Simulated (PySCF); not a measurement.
Gas-phase reaction: In(CH3)3 + C6H6 ⇌ InCH3 + 2 C4H6 (butadiene)

Energies from PySCF, thermal terms from the rigid-rotor harmonic-oscillator model, ideal gas at 1 bar. † marks an energy on the PBE0/def2-TZVP geometry and frequencies; other levels use their own. MP2 and CCSD(T) freeze the core. All species are closed-shell singlets. In: scalar-relativistic def2 core potential, no spin-orbit coupling. Methyl groups turn as free rotors in In(CH3)3. InCH3: computed as isolated molecules; such fragments, hydroxides, amides, oligomers or adducts are transient or little studied in the gas. MP2 isn't extrapolated to the basis-set limit; its ΔH°(298 K) is 265.1 kJ in def2-SVP and 273.6 kJ in def2-TZVPP. CCSD(T) isn't extrapolated to the basis-set limit. The harmonic model lacks anharmonicity and excited electronic states, which grow with temperature; levels with a mode under 35 cm⁻¹ are left out. Internal rotation in C4H6 (butadiene) is treated as a harmonic vibration of one conformer, which makes the entropy rough. Soft modes under 120 cm⁻¹ make the harmonic entropy rough for In(CH3)3.

```tsv
level	ΔE electronic, kJ	ΔH°(298 K), kJ	ΔS°(298 K), J/K	ΔG°(1400 K), kJ
CCSD(T)/def2-SVP†	207	206	173	-37
M06-2X/def2-TZVP†	233	232	173	-10
MP2/def2-SVP†	266	265	173	23
MP2/def2-TZVPP†	275	274	173	31
PBE/def2-SVP	223	220	172	-22
PBE/def2-TZVP†	219	218	173	-24
PBE0/def2-TZVP	242	241	173	-1
r2SCAN/def2-TZVP†	243	243	173	0
LDA/def2-TZVP†	288	287	173	45
ωB97M-V/def2-TZVP†	242	241	173	-2
ωB97X-V/def2-TZVP†	255	254	173	12
```
ΔH° is lowest at CCSD(T)/def2-SVP† and highest at LDA/def2-TZVP†. No reference value is set beside these.
